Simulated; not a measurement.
Species: CH$_{3}$Si, SMILES `[CH-]=[SiH2]` (charge -1, multiplicity 1).

Give a relaxed geometry from PBE0-D4/def2-TZVPD.

the end point of this relaxation (outside a Z-matrix the atoms follow the SMILES, hydrogens last).
Z-matrix (Å, degrees):
```
Si
C 1 1.7128
H 2 1.1042 1 112.66
H 1 1.5030 2 120.92 3 180.00
H 1 1.5285 4 104.21 2 179.99
```
